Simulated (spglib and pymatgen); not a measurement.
Simulated powder pattern, Fe Kα, λ = 1.93735 Å (kinematic, ideal powder, no thermal factors, no anomalous dispersion; the 14 strongest lines at most, above 1 %, up to 2θ = 90°):

```csv
2θ (°),I/Imax (%)
30.88,53
35.90,24
40.24,100
42.24,73
46.15,12
55.07,14
56.61,52
61.27,39
70.19,12
71.77,14
73.10,14
73.24,16
75.88,36
86.95,15
```

Q: Which structure gives this pattern?
(A) SrSmAlO4, I4mm (No. 107), a = b = 3.7179 Å, c = 12.2797 Å, α = β = γ = 90.00°
(B) SrLaAlO4, I4mm (No. 107), a = b = 3.8017 Å, c = 12.5725 Å, α = β = γ = 90.00°
(C) LaCeAl2O6, P4/mmm (No. 123), a = b = 3.7953 Å, c = 7.6062 Å, α = β = γ = 90.00°
(D) SrLaCuO4, I4mm (No. 107), a = b = 3.8698 Å, c = 12.5669 Å, α = β = γ = 90.00°

A: B, SrLaAlO4, I4mm (No. 107), a = b = 3.8017 Å, c = 12.5725 Å, α = β = γ = 90.00°

Other candidates: SrLaCuO4, DFT-relaxed, Materials Project mp-1218202; SrSmAlO4, DFT-relaxed, Materials Project mp-1217962; LaCeAl2O6, DFT-relaxed, Materials Project mp-1222911.

Structure: Materials Project mp-1218184, relaxed with DFT. (spglib and pymatgen; tolerance 0.01 Å.)
